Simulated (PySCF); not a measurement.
A structure optimised at r2SCAN-D4/def2-SVP, used in a PySCF frequency run:

```xyz
11

C     -0.0776     2.5989     0.0000
O      0.4166     1.2873     0.0000
C     -0.6003     0.3232     0.0000
B     -0.0129    -1.1297     0.0000
F     -0.8390    -2.1667     0.0000
F      1.2797    -1.3816     0.0000
H      0.7832     3.2825     0.0000
H     -0.6976     2.8067     0.8968
H     -0.6976     2.8067    -0.8968
H     -1.2777     0.4281     0.8809
H     -1.2777     0.4281    -0.8809
```
Charge 0, spin multiplicity 1.

Problem. Write its SMILES, formula and point group.

Solution. COCB(F)F, C₂H₅BF₂O, Cs

Problem. What are its rotational constants (standard atomic weights)?

Solution. 8.4843, 1.8287, 1.5335 GHz
